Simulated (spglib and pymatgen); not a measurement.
Space group R-3m, hexagonal axes (No. 166); a = b = 8.7881 Å, c = 12.4841 Å, α = β = 90.00°, γ = 120.00°

| atom | site | symmetry | x | y | z |
|---|---|---|---|---|---|
| Pr | 6c | 3m | 0.0000 | 0.0000 | 0.3450 |
| Fe | 9d | .2/m | 0.5000 | 0.5000 | 0.5000 |
| Fe | 18f | .2 | 0.0000 | 0.2842 | 0.0000 |
| Fe | 18h | .m | 0.1607 | 0.3215 | 0.1802 |
| Fe | 6c | 3m | 0.0000 | 0.0000 | 0.0945 |
| C | 9e | .2/m | 0.0000 | 0.5000 | 0.0000 |

Task: List the spots of the zero-order Laue zone for the beam along [110].

Result: one of each Friedel pair, out to 0.66 1/Å (kinematic intensities, thin crystal, no double diffraction; above 0.5 % of the strongest):

```tsv
hkl	g (1/Å)	d (Å)	I (%)
003	0.240	4.161	3.2
1 -1 -4	0.346	2.888	6.0
3 -3 0	0.394	2.537	22
2 -2 4	0.414	2.413	17
3 -3 3	0.462	2.166	37
3 -3 -3	0.462	2.166	41
2 -2 -5	0.479	2.088	10
006	0.481	2.081	100
4 -4 -1	0.532	1.881	9.0
4 -4 2	0.549	1.820	9.9
1 -1 -7	0.576	1.736	4.4
2 -2 7	0.619	1.615	1.3
3 -3 6	0.622	1.609	2.3
3 -3 -6	0.622	1.609	1.3
5 -5 1	0.662	1.511	2.6
```

The structure is the DFT-relaxed one (GGA, GGA+U or r2SCAN) of Materials Project entry mp-978091. (spglib and pymatgen; tolerance 0.01 Å.)
